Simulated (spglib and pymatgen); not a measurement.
**Er$_{2}$Al$_{3}$Ga in R-3m**

Space group R-3m, hexagonal axes (No. 166); a = 5.465 Å, b = 5.465 Å, c = 13.424 Å, α = 90.00°, β = 90.00°, γ = 120.00°

| atom | site | symmetry | x | y | z |
|---|---|---|---|---|---|
| Er | 6c | 3m | 0.0000 | 0.0000 | 0.1240 |
| Al | 9e | .2/m | 0.0000 | 0.5000 | 0.0000 |
| Ga | 3b | -3m | 0.0000 | 0.0000 | 0.5000 |

In the conventional cell, repeated periodically, the Ga atom at (0.0000, 0.0000, 0.5000) of the first cell is removed; no atom relaxes.

Which space group has the crystal after this change?

Trigonal, point group -3m (order 12, from 12), Pearson symbol hP17. Sites in one of the equivalent settings:

Space group P-3m1 (No. 164); a = b = 5.4645 Å, c = 13.4237 Å, α = β = 90.00°, γ = 120.00°

| atom | site | symmetry | x | y | z |
|---|---|---|---|---|---|
| Er | 2d | 3m. | 0.6667 | 0.3333 | 0.2093 |
| Er | 2c | 3m. | 0.0000 | 0.0000 | 0.1240 |
| Al | 3e | .2/m. | 0.0000 | 0.5000 | 0.0000 |
| Ga | 2d | 3m. | 0.3333 | 0.6667 | 0.1667 |
| Al | 6i | .m. | 0.1667 | 0.3333 | 0.3333 |
| Er | 2d | 3m. | 0.6667 | 0.3333 | 0.4573 |

The structure is the DFT-relaxed one (GGA, GGA+U or r2SCAN) of Materials Project entry mp-1225037. (spglib and pymatgen; tolerance 0.01 Å.)
